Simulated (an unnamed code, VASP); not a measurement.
# C (Diamond) in two plane-wave programs

One calculation is typed for both programs; each brings its own data sets and cutoff. How far apart do they land? The cell is taken from a series of VASP runs on this material, whose earlier steps may have relaxed, scaled or displaced it; both programs get it as it stands.

Program: the unnamed code. Level of theory: plane waves, with VASP 6.6.1 beside it; relaxation of cell and atoms at PBEsol. Results are calculated unless marked as measured.

### Step 1. Starting point

Symmetry: Fd-3m, No. 227, cubic system. The conventional cell has a = 3.567 Å, b = 3.567 Å, c = 3.567 Å, α = 90.00°, β = 90.00°, γ = 90.00°. C has 4 C at 1.54 Å nearest.

### Step 2. VASP: relaxation of cell and atoms, PBEsol

The relaxed volume is the usual yardstick between codes: its relative difference is about their pressure difference at one cell divided by the bulk modulus.

Lines of VASP's logs that name or quote its potential files are left out.

Input file INCAR:

```
SYSTEM = C
PREC = Accurate
ENCUT = 520
EDIFF = 1E-07
NELM = 100
ISMEAR = 0
SIGMA = 0.03
LREAL = .FALSE.
ALGO = Normal
GGA = PS
NBANDS = 10
LORBIT = 11
LWAVE = .FALSE.
LCHARG = .FALSE.
KPAR = 4
IBRION = 2
NSW = 50
ISIF = 3
EDIFFG = -0.002
```

Input file POSCAR:

```
C
1.0
    0.0000000000      1.7833700000      1.7833700000
    1.7833700000      0.0000000000      1.7833700000
    1.7833700000      1.7833700000      0.0000000000
C
2
Direct
    0.7500000000      0.7500000000      0.7500000000
    0.5000000000      0.5000000000      0.5000000000
```

Input file KPOINTS:

```
Automatic mesh
0
Gamma
14 14 14
0 0 0
```

Potentials, in the order of the species: C (PBE family, release 64).

The run is started by

```
mpirun -np 4 vasp_std
```

Numbers of over 12 decimals in the logs are rounded to 6 here.

What it wrote:

```text
[banner, memory and clock lines left out]
running    4 mpi-ranks, on    1 nodes
 distrk:  each k-point on    1 cores,    4 groups
 distr:  one band on    1 cores,    1 groups

 POSCAR found type information on POSCAR C
 POSCAR found :  1 types and       2 ions
|                                                                             |
|               ----> ADVICE to this user running VASP <----                  |
|                                                                             |
|     You enforced a specific xc type in the INCAR file but a different       |
|     [... a line on the potential file left out ...]
|     I HOPE YOU KNOW WHAT YOU ARE DOING!                                     |
|                                                                             |

 LDA part: xc-table for (Slater+PW92), standard interpolation
 POSCAR, INCAR and KPOINTS ok, starting setup
 FFT: planning ... GRIDC
 FFT: planning ... GRID_SOFT
 FFT: planning ... GRID
 WAVECAR not read
 entering main loop
       N       E                     dE             d eps       ncg     rms          rms(c)
DAV:   1    -0.168083279204E+01   -0.16808E+01   -0.48113E+03  2218   0.763E+02
DAV:   2    -0.195916181909E+02   -0.17911E+02   -0.17259E+02  2938   0.125E+02
DAV:   3    -0.199110570007E+02   -0.31944E+00   -0.31869E+00  2448   0.130E+01
DAV:   4    -0.199116985273E+02   -0.64153E-03   -0.64149E-03  2314   0.667E-01
DAV:   5    -0.199116992739E+02   -0.74660E-06   -0.74659E-06  2362   0.222E-02    0.559E+00
DAV:   6    -0.194198610254E+02    0.49184E+00   -0.27018E-01  2178   0.382E+00    0.330E+00
DAV:   7    -0.192483486384E+02    0.17151E+00   -0.32114E-01  2248   0.421E+00    0.690E-01
DAV:   8    -0.192488433793E+02   -0.49474E-03   -0.66900E-03  2192   0.695E-01    0.286E-02
DAV:   9    -0.192488591562E+02   -0.15777E-04   -0.15768E-05  2530   0.380E-02    0.205E-02
DAV:  10    -0.192488669049E+02   -0.77487E-05   -0.34202E-06  2182   0.177E-02    0.419E-03
DAV:  11    -0.192488667622E+02    0.14271E-06   -0.69651E-08  2568   0.248E-03    0.486E-04
DAV:  12    -0.192488667465E+02    0.15760E-07   -0.27390E-09  1118   0.569E-04
   1 F= -.19248867E+02 E0= -.19248867E+02  d E =-.192489E+02
 curvature:   0.00 expect dE= 0.000E+00 dE for cont linesearch  0.000E+00
 trial: gam= 0.00000 g(F)=  0.159E-47 g(S)=  0.512E-02 ort = 0.000E+00 (trialstep = 0.100E+01)
 search vector abs. value=  0.512E-02
 bond charge predicted
       N       E                     dE             d eps       ncg     rms          rms(c)
DAV:   1    -0.192499034211E+02   -0.10367E-02   -0.10329E-01  2236   0.285E+00    0.294E-01
DAV:   2    -0.192486565138E+02    0.12469E-02   -0.13077E-03  2246   0.306E-01    0.162E-01
DAV:   3    -0.192481581294E+02    0.49838E-03   -0.85979E-04  2218   0.214E-01    0.242E-02
DAV:   4    -0.192481578756E+02    0.25380E-06   -0.10291E-05  2224   0.308E-02    0.198E-02
DAV:   5    -0.192481569858E+02    0.88983E-06   -0.40388E-07  2192   0.701E-03    0.191E-03
DAV:   6    -0.192481571286E+02   -0.14281E-06   -0.10945E-08  1110   0.111E-03    0.832E-04
DAV:   7    -0.192481571085E+02    0.20126E-07   -0.13712E-09  1060   0.365E-04
   2 F= -.19248157E+02 E0= -.19248157E+02  d E =0.709638E-03
 trial-energy change:    0.000710  1 .order    0.000743   -0.005122    0.006608
 step:   0.4409(harm=  0.4367)  dis= 0.00000  next Energy=   -19.249999 (dE=-0.113E-02)
 bond charge predicted
       N       E                     dE             d eps       ncg     rms          rms(c)
DAV:   1    -0.192505531900E+02   -0.23961E-02   -0.32081E-02  2232   0.158E+00    0.164E-01
DAV:   2    -0.192501627456E+02    0.39044E-03   -0.40325E-04  2238   0.169E-01    0.902E-02
DAV:   3    -0.192500049007E+02    0.15784E-03   -0.26765E-04  2216   0.119E-01    0.132E-02
DAV:   4    -0.192500044899E+02    0.41085E-06   -0.32875E-06  2224   0.173E-02    0.108E-02
DAV:   5    -0.192500034723E+02    0.10176E-05   -0.12606E-07  2158   0.390E-03    0.112E-03
DAV:   6    -0.192500033718E+02    0.10053E-06   -0.36002E-09  1072   0.648E-04    0.474E-04
DAV:   7    -0.192500033783E+02   -0.65311E-08   -0.42496E-10  1050   0.202E-04
   3 F= -.19250003E+02 E0= -.19250003E+02  d E =-.113663E-02
 curvature:  -0.22 expect dE=-0.120E-08 dE for cont linesearch -0.120E-08
 trial: gam=-0.00104 g(F)=  0.242E-47 g(S)=  0.552E-08 ort = 0.532E-05 (trialstep = 0.888E+00)
 search vector abs. value=  0.100E-09
 reached required accuracy - stopping structural energy minimisation
```

From OUTCAR (step 2):

```text
ion  position               nearest neighbor table
   1  0.750  0.750  0.750-   2 1.54   2 1.54   2 1.54   2 1.54
   2  0.500  0.500  0.500-   1 1.54   1 1.54   1 1.54   1 1.54

  LATTYP: Found a face centered cubic cell.
 ALAT       =     3.5667400000

 Subroutine GETGRP returns: Found 48 space group operations
 (whereof 24 operations were pure point group operations)

The static configuration has the point symmetry T_d .
 The point group associated with its full space group is O_h .

 Found    104 irreducible k-points:

   k-points           NKPTS =    104   k-points in BZ     NKDIM =    104   number of bands    NBANDS=     10

   dimension x,y,z NGX =    20 NGY =   20 NGZ =   20
   dimension x,y,z NGXF=    40 NGYF=   40 NGZF=   40

   ENCUT  =  520.0 eV  38.22 Ry    6.18 a.u.   4.69  4.69  4.69*2*pi/ulx,y,z

   NELECT =       8.0000    total number of electrons

 k-points in reciprocal lattice and weights: Automatic mesh
   0.00000000  0.00000000  0.00000000       0.000
   0.07142857  0.00000000  0.00000000       0.003
   0.14285714  0.00000000  0.00000000       0.003
   0.21428571  0.00000000  0.00000000       0.003
   0.28571429  0.00000000  0.00000000       0.003
   0.35714286  0.00000000  0.00000000       0.003
   0.42857143  0.00000000  0.00000000       0.003
   0.50000000  0.00000000  0.00000000       0.001
   0.07142857  0.07142857  0.00000000       0.002
[...]
-0.28571429  0.42857143  0.21428571       0.009
  -0.28571429  0.50000000  0.21428571       0.004

 average (electrostatic) potential at core
       1 -45.3589       2 -45.3589

 E-fermi :  10.0089

 k-point     1 :       0.0000    0.0000    0.0000
  band No.  band energies     occupation
      1     -11.8038      2.00000
      2       9.8328      2.00000
      3       9.8328      2.00000
      4       9.8328      2.00000
      5      15.3953      0.00000
      6      15.3953      0.00000
      7      15.3953      0.00000
      8      23.3956      0.00000
      9      28.8999      0.00000
    ...

 k-point     2 :       0.0714    0.0000    0.0000
  band No.  band energies     occupation
      1     -11.6613      2.00000
      2       8.8857      2.00000
      3       9.5849      2.00000
      4       9.5849      2.00000
      5      15.7189      0.00000
      6      15.7189      0.00000
      7      15.9636      0.00000
      8      23.5050      0.00000
      9      29.1454      0.00000
    ...

 k-point     3 :       0.1429    0.0000    0.0000
  band No.  band energies     occupation
      1     -11.2348      2.00000
      2       6.8187      2.00000
      3       9.0100      2.00000
      4       9.0100      2.00000
      5      16.4747      0.00000
      6      16.4747      0.00000
      7      16.9469      0.00000
      8      23.8217      0.00000
      9      29.7181      0.00000
    ...

  Total       -0.0002761     -0.0002761     -0.0002761     -0.0000000     -0.0000000      0.0000000
  in kB       -0.0393266     -0.0393266     -0.0393266     -0.0000000     -0.0000000      0.0000000
  external PRESSURE =      -0.0393266 kB  Pullay stress =       0.0000000 kB

  energy-cutoff  :      520.00
  volume of cell :       11.25
      direct lattice vectors                 reciprocal lattice vectors
    -0.000000000  1.778324712  1.778324712    -0.281163500  0.281163500  0.281163500
     1.778324712 -0.000000000  1.778324712     0.281163500 -0.281163500  0.281163500
     1.778324712  1.778324712 -0.000000000     0.281163500  0.281163500 -0.281163500

 POSITION                                       TOTAL-FORCE (eV/Angst)
 -----------------------------------------------------------------------------------
      2.66749      2.66749      2.66749         0.000000      0.000000      0.000000
      1.77832      1.77832      1.77832        -0.000000     -0.000000     -0.000000
 -----------------------------------------------------------------------------------
    total drift:                                0.000000     -0.000000      0.000000

  FREE ENERGIE OF THE ION-ELECTRON SYSTEM (eV)
  ---------------------------------------------------
  free  energy   TOTEN  =       -19.2500033783 eV

  energy  without entropy=      -19.2500033783  energy(sigma->0) =      -19.25000338

 reached required accuracy - stopping structural energy minimisation

 total charge
# of ion       s       p       d       tot
------------------------------------------
    1        0.825   1.751   0.000   2.576
    2        0.825   1.751   0.000   2.576
--------------------------------------------------
tot          1.650   3.503   0.000   5.153

[... 3 further parts left out ...]
```

CONTCAR:

```
C
   1.00000000000000
    -0.0000000000000000    1.7783247121803827    1.7783247121803827
     1.7783247121803827   -0.0000000000000000    1.7783247121803827
     1.7783247121803827    1.7783247121803827   -0.0000000000000000
  C
     2
Direct
     0.7500000000000000    0.7500000000000000    0.7500000000000000
     0.5000000000000000    0.5000000000000000    0.5000000000000000
```

The run keeps the 48 symmetry operations of its start, so it cannot find a distortion of lower symmetry.

### Step 3. The unnamed code: relaxation of cell and atoms, PBEsol

The unnamed code runs on its default PAW (the set named soft_2) files.

The same cell, functional, mesh and smearing now go to the unnamed code, which takes its cutoff from its data sets.

Input file input.yaml:

```yaml
crystal:
  lattice:
    - [0.0, 1.78337, 1.78337]
    - [1.78337, 0.0, 1.78337]
    - [1.78337, 1.78337, 0.0]
  atoms:
    - { symbol: C, position: [0.75, 0.75, 0.75] }
    - { symbol: C, position: [0.5, 0.5, 0.5] }
hamiltonian:
  xc: pbesol
  pseudopotentials: { kind: paw }
kpoints:
  mp_grid: { grid: [14, 14, 14] }
scf:
  occupations: { method: gaussian, width: 0.03 }
relax:
  f_tol: 0.01
  max_steps: 60
  cell: { stress_tol: 0.05 }
output:
  forces: true
  stress: true
```

The run is started by

```
dft run input.yaml --threads 4 --pin off --max-ram 9216MiB --backend cpu --events-out ev --progress --plain --runs-dir out
```

What it wrote:

```text
Engine: dft, aarch64-unknown-linux-gnu
Pseudopotentials: kind: paw
Pseudopotential: C, paw, valence charge 4, recommended cutoff 420 eV (normal), C.paw
Functional definition: PBEsol
  exchange = pbesol_x
  correlation = pbesol_c
Crystal: 2 atoms, lattice volume = 11.344 Å³
Basis set: ecut = 420 eV, 229 PW (Γ), exchange–correlation on 36×36×36 points (8 copies of the dense FFT grid, shifted against one another)
Bands: 8, of which v1, the nominal top of the filled ones, is band 4 counted from 1 (3 counted from 0)
Symmetry: 48 space group operations
Space group: Fd-3m (ITA 227), of the structure as read, at distance tolerance 2.2e-5 Å
k-points: 104 of 2744
Non-local potential: C, projectors of the file, l = 0: 2, l = 1: 2, l = 2: 1
PAW form: soft (Blöchl's): semilocal exchange-correlation on the pseudo side does not see the compensation charge
PAW frozen core: C, regenerated for the run's functional, and the local potential with it (the file was generated under x = pbe(κ = 0.804, μ = 0.219515), c = pbe(β = 0.066725))
PAW one-centre angular grid: C, 110 points (default); XC on 64 Gauss nodes
Initial density: superposition of atomic densities (neutral atoms: chi_scale 0, normalization atom), corrected by the library's trained network
Initial wavefunctions: pseudopotential atomic-orbital guess
Functional: x = pbesol(κ = 0.804, μ = 0.123457), c = pbesol(β = 0.046)
SCF iter   1: F=—  HF=-493.334722 eV  |F-HF|=—  |Δ(HF+E_count)|=         —  Δρ=5.32e-3  dr2=2.63e-3  ethr=1.77e-3  ⟨swp⟩=4.8  Hψ=5368  notcnv=0
preconditioner: auto → none  [insulator: Δε(μ)=3.986 eV  Ē_g=19.580 eV  σ=0.030 eV  W_gap=1.00  n_scr=0 (ndim 8)  ℏωp=31.2 eV  f_vac=0.000  D(μ)=0.00/eV (n_scr^D=0)  ε∞_Penn≈3.5]
SCF iter   2: F=—  HF=-493.334088 eV  |F-HF|=—  |Δ(HF+E_count)|=   6.35e-4  Δρ=2.14e-3  dr2=4.24e-4  ethr=3.29e-5  ⟨swp⟩=1.2  Hψ=1703  notcnv=0
SCF iter   3: F=—  HF=-493.334013 eV  |F-HF|=—  |Δ(HF+E_count)|=   7.49e-5  Δρ=2.03e-4  dr2=2.18e-6  ethr=5.30e-6  ⟨swp⟩=2.0  Hψ=1248  notcnv=0
SCF iter   4: F=—  HF=-493.334014 eV  |F-HF|=—  |Δ(HF+E_count)|=   1.33e-6  Δρ=3.01e-5  dr2=6.39e-8  ethr=2.73e-8  ⟨swp⟩=2.0  Hψ=1248  notcnv=0
iter 5 did not close the SCF: its close was put off for the readings that it lacked (scf_convergence_deferred on its scf_iter line)
SCF iter   5: F=-493.334014 eV  HF=-493.334014 eV  |F-HF|=1.16e-10  |Δ(HF+E_count)|=   2.40e-8  Δρ=3.80e-6  dr2=5.55e-10  ethr=7.99e-10  ⟨swp⟩=2.0  Hψ=1250  notcnv=0
SCF iter   6: F=-493.334014 eV  HF=-493.334014 eV  |F-HF|=0.00e0  |Δ(HF+E_count)|=  6.38e-11  Δρ=3.71e-8  dr2=3.62e-14  ethr=6.94e-12  ⟨swp⟩=1.0  Hψ=2455  notcnv=0
SCF 1 converged in 6 iterations: F = -493.334014 eV  dr2 = 3.62e-14
  greatest PAW one-centre occupation: 0.641 electrons in one spin orbital (limit 2), on the C atom at site 1 (counted from 0), in its partial waves of l = 0
relax step   1: F+E_penalty+E_count = -493.33401428 eV  Δ(F+E_penalty+E_count) = +0.000e0 eV  max|allowed force component| = 4.626e-17 eV/Å  Δτ_max = 0.0000 Å  P = -4.807 GPa  Ω = 11.344 Å³  (6 SCF iters, dr2 threshold 1.00e-7 eV, accepted)
[...]
relax step   2: F+E_penalty+E_count = -493.33605602 eV  Δ(F+E_penalty+E_count) = -2.042e-3 eV  max|allowed force component| = 1.943e-16 eV/Å  Δτ_max = 0.0000 Å  P = -1.848 GPa  Ω = 11.269 Å³  energy of the carried Pulay correction = +4.880e-4 eV  (6 SCF iters, dr2 threshold 2.00e-7 eV, accepted)
[...]
relax step   3: F+E_penalty+E_count = -493.33662236 eV  Δ(F+E_penalty+E_count) = -5.663e-4 eV  max|allowed force component| = 2.533e-16 eV/Å  Δτ_max = 0.0000 Å  P = +0.025 GPa  Ω = 11.223 Å³  energy of the carried Pulay correction = +7.912e-4 eV  (6 SCF iters, dr2 threshold 2.00e-7 eV, accepted)
[...]
relax step   4: F+E_penalty+E_count = -493.33588287 eV  Δ(F+E_penalty+E_count) = +7.395e-4 eV  max|allowed force component| = 2.776e-16 eV/Å  Δτ_max = 0.0000 Å  P = -0.090 GPa  Ω = 11.223 Å³  stress off target by 8.99e-2 GPa  SCF on the basis re-selected at this cell (its energy is not comparable with the rows above)  (8 SCF iters)
[...]
relax step   5: F+E_penalty+E_count = -493.33589781 eV  Δ(F+E_penalty+E_count) = -1.494e-5 eV  max|allowed force component| = 2.440e-16 eV/Å  Δτ_max = 0.0000 Å  P = -0.000 GPa  Ω = 11.221 Å³  energy of the carried Pulay correction = +1.432e-5 eV  (7 SCF iters, accepted)
[...]
relax step   6: F+E_penalty+E_count = -493.33589781 eV  Δ(F+E_penalty+E_count) = -2.274e-13 eV  max|allowed force component| = 1.527e-16 eV/Å  Δτ_max = 0.0000 Å  P = -0.001 GPa  Ω = 11.221 Å³  stress off target by 9.99e-4 GPa  SCF on the basis re-selected at this cell (its energy is not comparable with the rows above)  (7 SCF iters)
basis re-selected at this cell: Δ(F+E_penalty+E_count) = -2.274e-13 eV, ΔP = -0.001 GPa vs the last step (what re-selecting the basis moved, of the pressure what is left beyond the Pulay correction that the steps carried, after the strain that the cell walked since its last selection, with what the two solves' SCF thresholds leave and, on support functions, any second-order correction that the steps lacked; it is no  [...]
SCF converged after 7 iterations
Free energy (F): -493.335898 eV
Harris-Foulkes:  -493.335898 eV  (|F-HF|=2.84e-13)
Internal energy: -493.335898 eV  (E = F + TS)
E sigma→0 (E₀):  -493.335898 eV
Fermi energy:    15.505026 eV
--- Per-component energies (eV) ---
  E_band       = 35.320078
  E_kinetic    = 184.675893
  E_local      = -120.849047  (includes V_loc(G=0)·N_el)
  E_nonlocal   = 53.509469
  E_hartree    = 26.157954
  E_xc         = -96.919094
  E_vxc        = -120.694613  (∫ρ·V_xc dr)
  E_paw        = -190.725298  (= ΣΔE_a)
  E_vpaw       = -13.637549  (= ΣTr[D̂ρ^β])
  E_aug_tail   = 0.000017  (compensation charges beyond the density's cutoff)
  E_ewald      = -349.227993
  E_core_change = 0.042201  (= ΣΔE_core)
  E_smearing   = -0.000000  (= −TS)
  E_closure    = -0.000000  (closes the sum)
  Σ components = -493.335898   (vs F -493.335898, Δ=0.00e0)
--- Forces (eV/Å), atoms counted from 1 ---
  atom   1  C      0.00000000     0.00000000     0.00000000
  atom   2  C     -0.00000000    -0.00000000    -0.00000000
  max |Σ_I F_I| component: 0.00e0 eV/Å
--- Stress (GPa, compression-positive) ---
       -0.000999       0.000000      -0.000000
        0.000000      -0.000999      -0.000000
        0.000000      -0.000000      -0.000999
  P = ⅓ Tr σ = -0.0010 GPa (-0.010 kbar)
--- Relaxed structure (4 steps of the walk, 4 accepted, 2 SCFs on fresh bases) ---
  F+E_penalty+E_count = -493.33589781 eV   max|allowed force component| = 1.527e-16 eV/Å   (the final SCF, on the basis selected at the relaxed cell)
  cell:  # Å, volume = 11.2207 Å³
    - [0, 1.776902, 1.776902]
    - [1.776902, 0, 1.776902]
    - [1.776902, 1.776902, 0]
  atoms:
    - { symbol: C, position: [0.750000, 0.750000, 0.750000] }
    - { symbol: C, position: [0.5, 0.5, 0.5] }
```

Elapsed: 1.7 s, on 4 threads of Arm Neoverse V1, shared host; peak memory 0.26 GiB; 5.1 s of CPU time.

### Step 4. Comparison

Known differences besides the potentials themselves: both relaxations stop at a tolerance, which leaves soft axes loose, and VASP keeps its plane-wave basis; the cutoff is 420 eV in the unnamed code and 520 eV in VASP; the unnamed code makes its cores anew for this functional, VASP keeps those of its PBE data sets; VASP leaves aspherical gradient terms in its spheres out (LASPH is not set), the unnamed code keeps them; the unnamed code adds a Pulay correction to the stress that steers its cell, VASP none. Total energies have different zeros and are not compared.

The two programs side by side:

```tsv
quantity	unnamed code	VASP	difference
volume (Å³)	11.22	11.25	-0.24 %
edge a after relaxation, in the typed setting (Å)	2.513	2.515	-0.08 %
```

The walks stopped with 0.00 GPa left in the unnamed code and 0.00 GPa in VASP; each walk ends within a tolerance, so the volume difference is uncertain by about these residues over the bulk modulus, most in soft cells.

### Step 5. Results

```json
{
  "difference in volume (relaxation of cell and atoms, PBEsol)": "-0.24 %"
}
```

**Reading.** The difference in volume is -0.24 % (relaxation of cell and atoms, PBEsol), within the 1.2 % picked in this series as the mark of a large difference, as far as the stopping tolerances let one tell. Such differences can come from data sets, numerical settings and the points named under the comparisons, not from the functional's error against experiment.

[Lines on the potential files, build, host, timing and source positions are cut from VASP's logs without a mark.]

[Logs are printed without paths, hosts, clocks, repeated set-up lines and the standing remarks that a program may print on its own settings, such as how far it seeks lower states.]

[Hosts, paths, dates, database ids (printed as entryN), source tags and the programs' standing remarks are cut or masked in the printed files.]
